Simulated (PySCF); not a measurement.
Be(SeH)(OSiH3) (BeH4OSeSi), SMILES [SiH3][O][Be][SeH]. Heavy atoms are numbered as in [Be:1]([SeH:2])[O:4][SiH3:5]. Hydrogens are named by the atom that carries them.

Geometry: PBE0-D3(BJ)/def2-SVP. The structure was generated by enumeration; whether it is a known compound was not checked. The values are those of a single conformer.

These are PBE0/def2-TZVPD (PySCF) values and carry that method's errors.

Mulliken values depend strongly on the basis, most of all with diffuse functions as here. ESP charges are fitted to the potential on shells at 1.4 to 2.0 van der Waals radii. Atomic charges (e), one atom of each kind:

| atom | meta-Löwdin | Mulliken | ESP fit |
|---|---|---|---|
| Be1 | 1.33 | -0.29 | 0.42 |
| Se2 (SeH) | -0.64 | -0.33 | -0.31 |
| H on Se2 | 0.08 | 0.15 | 0.11 |
| O4 | -1.18 | 0.40 | -0.31 |
| Si5 (SiH3) | 0.76 | 0.11 | 0.23 |
| H on Si5 | -0.12 | -0.01 | -0.04 |
